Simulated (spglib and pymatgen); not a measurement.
Space group Cmc2₁ (No. 36); a = 4.777 Å, b = 18.884 Å, c = 7.465 Å, α = 90.00°, β = 90.00°, γ = 90.00°

```csv
atom,site,symmetry,x,y,z
Ba,4a,m..,0.0000,0.6976,0.0247
Yb,4a,m..,0.0000,0.4802,0.2235
Cd,4a,m..,0.0000,0.0932,0.3936
Sb,4a,m..,0.0000,0.0590,0.0033
Sb,4a,m..,0.0000,0.3340,0.0107
```

Problem. List all atoms of the conventional cell.

Solution. 20 atoms, in fractional coordinates:

```tsv
atom	x	y	z
Ba	0.0000	0.3024	0.5247
Ba	0.0000	0.6976	0.0247
Ba	0.5000	0.1976	0.0247
Ba	0.5000	0.8024	0.5247
Yb	0.0000	0.4802	0.2235
Yb	0.0000	0.5198	0.7235
Yb	0.5000	0.0198	0.7235
Yb	0.5000	0.9802	0.2235
Cd	0.0000	0.0932	0.3936
Cd	0.0000	0.9068	0.8936
Cd	0.5000	0.4068	0.8936
Cd	0.5000	0.5932	0.3936
Sb	0.0000	0.0590	0.0033
Sb	0.0000	0.9410	0.5033
Sb	0.5000	0.4410	0.5033
Sb	0.5000	0.5590	0.0033
Sb	0.0000	0.3340	0.0107
Sb	0.0000	0.6660	0.5107
Sb	0.5000	0.1660	0.5107
Sb	0.5000	0.8340	0.0107
```

The structure is the DFT-relaxed one (GGA, GGA+U or r2SCAN) of Materials Project entry mp-865143. Analysis: spglib and pymatgen, 0.01 Å.
